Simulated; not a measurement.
Input and output of a self-consistent single point for Al3Sc (P4mm, 4 atoms in the cell) (unnamed code)

Level of theory: PBE, PAW files (plane waves; the unnamed code).

Input as run:

Input for the unnamed code:
```yaml
# Al3Sc
crystal:
  lattice:
    - [4.087700, 0.000000, 0.000000]
    - [0.000000, 4.087700, 0.000000]
    - [0.000000, 0.000000, 4.087700]
  atoms:
    - { symbol: Sc, position: [0.000000, 0.000000, 0.012232] }
    - { symbol: Al, position: [0.000000, 0.500000, 0.500000] }
    - { symbol: Al, position: [0.500000, 0.000000, 0.500000] }
    - { symbol: Al, position: [0.500000, 0.500000, 0.000000] }
basis:
  ecutwfc: 420.0
kpoints:
  mp_grid:
    grid: [8, 8, 8]
hamiltonian:
  xc: pbe
  pseudopotentials:
    paw: { folder: ./paw }
    kind: paw
scf:
  occupations:
    method: fermi_dirac
    width: 0.1
output:
  forces: true
  eigenvalues: true
  stress: true
```

Output, abridged:

```
WARN dft: RAYON_NUM_THREADS=1 ignored (pool sized by the plan → 1); use --threads N
Pseudopotentials: kind: paw
Pseudopotential: Sc, paw, valence charge 11
Pseudopotential: Al, paw, valence charge 3
Crystal: 4 atoms, lattice volume = 68.303 Å³
Basis set: ecut = 420 eV, 1357 PW (Γ), exchange–correlation on 60×60×60 points (8 copies of the dense FFT grid, shifted against one another)
Bands: 14, of which v1, the nominal top of the filled ones, is band 10 counted from 1 (9 counted from 0)
Symmetry: 8 space group operations
Space group: P4mm (ITA 99), of the structure as read, at distance tolerance 4.1e-5 Å
k-points: 75 of 512 (time reversal used)
Initial density: superposition of atomic densities (chi_scale 0.1, normalization cell, long waves kept (reshape's long-wave potential 0.00 eV rms))
Initial wavefunctions: pseudopotential atomic-orbital guess
Eigensolver: davidson
Functional: x = pbe(κ = 0.804, μ = 0.2195149727645171), c = pbe(β = 0.06672455060314922)
SCF iter   1: F=—  HF=-3750.440878 eV  |F-HF|=—  |Δ(HF+E_count)|=         —  Δρ=2.60e-2  dr2=9.11e-1  ethr=3.10e-3  ⟨swp⟩=5.4  Hψ=5555  notcnv=0
all-band conjugate gradients solve this SCF's bands
preconditioner: auto → Kerker (q_TF=auto, 2.223 Å⁻¹)
SCF iter   2: F=—  HF=-3750.267322 eV  |F-HF|=—  |Δ(HF+E_count)|=   1.74e-1  Δρ=1.66e-2  dr2=2.81e-1  ethr=3.10e-3  ⟨swp⟩=2.0  Hψ=1882  notcnv=0
SCF iter   3: F=—  HF=-3750.155510 eV  |F-HF|=—  |Δ(HF+E_count)|=   1.12e-1  Δρ=5.96e-3  dr2=4.09e-2  ethr=1.40e-3  ⟨swp⟩=3.0  Hψ=1967  notcnv=0
SCF iter   4: F=—  HF=-3750.143624 eV  |F-HF|=—  |Δ(HF+E_count)|=   1.19e-2  Δρ=9.16e-4  dr2=3.68e-4  ethr=2.05e-4  ⟨swp⟩=2.2  Hψ=1705  notcnv=0
SCF iter   5: F=—  HF=-3750.143533 eV  |F-HF|=—  |Δ(HF+E_count)|=   9.08e-5  Δρ=1.27e-4  dr2=1.31e-5  ethr=1.84e-6  ⟨swp⟩=2.6  Hψ=1509  notcnv=0
SCF iter   6: F=—  HF=-3750.143468 eV  |F-HF|=—  |Δ(HF+E_count)|=   6.55e-5  Δρ=1.84e-5  dr2=2.06e-7  ethr=6.56e-8  ⟨swp⟩=2.2  Hψ=1342  notcnv=0
SCF iter   7: F=-3750.143468 eV  HF=-3750.143468 eV  |F-HF|=1.39e-9  |Δ(HF+E_count)|=   2.89e-8  Δρ=3.18e-6  dr2=5.07e-9  ethr=5.00e-10  ⟨swp⟩=4.5  Hψ=3711  notcnv=0
the search or the solves at the SCF's close seem to have found levels that the self-consistency loop had missed (the run counts 1) …
SCF 1 converged in 7 iterations: F = -3750.143468 eV  dr2 = 5.07e-9
SCF converged after 7 iterations
Free energy (F): -3750.143468 eV
Harris-Foulkes:  -3750.143468 eV  (|F-HF|=1.39e-9)
Internal energy: -3750.099327 eV  (E = F + TS)
E sigma→0 (E₀):  -3750.121397 eV
Entropy (-TS):   -0.044141 eV (-11.035 meV/atom)
Fermi energy:    9.214288 eV
--- Per-component energies (eV) ---
  E_band       = -126.061997
  E_kinetic    = 279.127258
  E_local      = -1009.263093  (includes V_loc(G=0)·N_el)
  E_nonlocal   = 172.921062
  E_hartree    = 405.204803
  E_xc         = -200.396162
  E_vxc        = -195.036948  (∫ρ·V_xc dr)
  E_paw        = -2399.624834  (= ΣΔE_a)
  E_vpaw       = -184.218652  (= ΣTr[D̂ρ^β])
  E_aug_tail   = 0.000038  (compensation charges beyond the density's cutoff)
  E_ewald      = -998.068398
  E_smearing   = -0.044141  (= −TS)
  E_closure    = -0.000000  (closes the sum)
  Σ components = -3750.143468   (vs F -3750.143468, Δ=0.00e0)
--- Forces (eV/Å), atoms counted from 1 ---
  atom   1  Sc    -0.00000000     0.00000000    -0.48491257
  atom   2  Al     0.00000000     0.00000000     0.21846938
  atom   3  Al     0.00000000     0.00000000     0.21846938
  atom   4  Al     0.00000000     0.00000000     0.04797253
  max |Σ_I F_I| component: 1.28e-6 eV/Å
--- Stress (GPa, compression-positive) ---
        1.310100       0.000000      -0.000000
        0.000000       1.310100       0.000000
       -0.000000       0.000000       1.323216
  P = ⅓ Tr σ = 1.3145 GPa (13.145 kbar)
  The stress holds the Pulay correction. Without it, at fixed plane waves, as pw.x and ABINIT print it: P = 1.2851 GPa
--- Band table (eV; the first three rows and the last of 75) ---
  k-point 0: bands = ["-39.7781", "-18.4796", "-18.4796", "-18.4796", "-0.8241", "6.5735", "6.5740", "7.3822", "7.3822", "7.3877", "10.4493", "10.4963", "10.4963", "10.4968"]
  k-point 1: bands = ["-39.7780", "-18.4843", "-18.4792", "-18.4792", "-0.6806", "5.5176", "6.6868", "7.4001", "7.4001", "8.0763", "10.4145", "10.4145", "10.5416", "11.0212"]
  k-point 2: bands = ["-39.7775", "-18.4957", "-18.4783", "-18.4783", "-0.2573", "4.0671", "7.0077", "7.4395", "7.4395", "8.8745", "10.2722", "10.2722", "10.6557", "11.6203"]
  k-point 74: bands = ["-39.7745", "-18.5031", "-18.5031", "-18.5030", "4.3967", "4.4000", "4.4000", "4.7303", "6.2392", "6.2392", "6.2410", "10.1512", "11.8095", "11.8141"]
```

The run converged in 7 iterations.

The starting cell has typed, rounded lattice constants, without a prior relaxation at this level. Its lattice was rescaled by up to half a per cent. One atom was moved a little off its site on purpose. The unnamed code's pressure includes its estimate of the finite-basis (Pulay) stress.
